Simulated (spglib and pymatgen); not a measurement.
Simulated powder pattern, Co Kα, λ = 1.79026 Å (kinematic, ideal powder, no thermal factors, no anomalous dispersion; the 14 strongest lines at most, above 1 %, up to 2θ = 90°):

| 2θ (°) | I/Imax (%) |
|---|---|
| 21.07 | 6.9 |
| 34.74 | 32 |
| 40.99 | 100 |
| 42.90 | 7.8 |
| 49.95 | 17 |
| 62.28 | 11 |
| 66.53 | 35 |
| 73.33 | 44 |
| 83.76 | 4.5 |
| 87.61 | 11 |
| 88.88 | 4.7 |

**Question.** Pick the candidate that matches the pattern.
(A) FeSO4, Pnma (No. 62), a = 8.7036 Å, b = 6.7473 Å, c = 4.7824 Å, α = β = γ = 90.00°
(B) La2NiO4, P4₂/ncm, origin choice 1 (No. 138), a = b = 5.6079 Å, c = 12.4232 Å, α = β = γ = 90.00°
(C) FePO4, P6₄22 (No. 181), a = b = 5.3138 Å, c = 11.7111 Å, α = β = 90.00°, γ = 120.00°
(D) Fe2NiO4, Fd-3m, origin choice 1 (No. 227), a = b = c = 8.4800 Å, α = β = γ = 90.00°

**Answer.** D, Fe2NiO4, Fd-3m, origin choice 1 (No. 227), a = b = c = 8.4800 Å, α = β = γ = 90.00°

Other candidates: FePO4, DFT-relaxed, Materials Project mp-19752; La2NiO4, DFT-relaxed, Materials Project mp-21874; FeSO4, DFT-relaxed, Materials Project mp-19254.

Coordinates from mp-22684 of the Materials Project (computed, not measured). Worked out with spglib and pymatgen to 0.01 Å.
